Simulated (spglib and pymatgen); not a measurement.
Space group R-3c, hexagonal axes (No. 167); a = 7.123 Å, b = 7.123 Å, c = 18.818 Å, α = 90.00°, β = 90.00°, γ = 120.00°

| atom | site | symmetry | x | y | z |
|---|---|---|---|---|---|
| Pm | 12c | 3. | 0.0000 | 0.0000 | 0.1468 |
| S | 18e | .2 | 0.2970 | 0.2970 | 0.7500 |

In the conventional cell, repeated periodically, the S atom at (0.2970, 0.2970, 0.7500) of the first cell is replaced by Sc; no atom relaxes.

**Question.** Which space group has the crystal after this change?

**Answer.** Monoclinic, point group 2 (order 2, from 12), Pearson symbol mS60. (No energy is implied.) Sites in one of the equivalent settings:

Space group C2 (No. 5); a = 12.338 Å, b = 7.123 Å, c = 18.818 Å, α = 90.00°, β = 90.00°, γ = 90.00°

```tsv
atom	site	symmetry	x	y	z
Pm	4c	1	0.0000	0.0000	0.1032
Pm	4c	1	0.3333	0.0000	0.0635
Pm	4c	1	0.1667	0.5000	0.2302
S	4c	1	0.0182	0.3515	0.8333
S	4c	1	0.1485	0.1485	0.0000
S	4c	1	0.3333	0.2970	0.1667
S	2a	2	0.0000	0.7030	0.0000
S	4c	1	0.1848	0.8515	0.1667
Pm	4c	1	0.3333	0.0000	0.5635
Pm	4c	1	0.0000	0.0000	0.3968
Pm	4c	1	0.3333	0.0000	0.2698
S	4c	1	0.3515	0.3515	0.5000
S	4c	1	0.0182	0.6485	0.3333
Sc	2b	2	0.5000	0.7970	0.5000
S	4c	1	0.1667	0.2030	0.3333
S	4c	1	0.1848	0.1485	0.6667
```

The structure is the DFT-relaxed one (GGA, GGA+U or r2SCAN) of Materials Project entry mp-863259. By spglib and pymatgen, symprec 0.01 Å.
